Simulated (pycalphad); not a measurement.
Computed with pycalphad from the COST 507 light-alloy database (1999), at 1 atm. The data set is of 1999 and partly superseded. Diffusion is slow at the low end, where real alloys seldom reach equilibrium.

Molar enthalpy of Zr-3.15Al (at.%) in equilibrium (SER reference):

```tsv
T (K)	H (kJ/mol)	phases
2300	85.03	liquid
2225	81.89	liquid
2150	78.75	liquid
2000	53.07	bcc
1925	50.52	bcc
1850	48.03	bcc
1700	43.22	bcc
1550	38.60	bcc
1400	34.14	bcc
1250	29.82	bcc
1100	21.22	hcp
950	16.26	hcp
800	11.50	hcp
650	6.75	hcp + ALZR3
500	2.20	hcp + ALZR3
```

Cooling from 2150 K to 2000 K, across the freezing range, releases 25.7 kJ/mol, or 288 J/g. The slope is 42 J/(mol K) in the liquid and 34 J/(mol K) just below the solidus, where it includes any heat of precipitation. Liquidus 2089 K, solidus 2003 K. Changes were sought between steps of 75 K, so a narrower field can be missed.

Database names, with the compositions (at.%) that they take in these runs: ALZR3: Zr 75 Al 25.
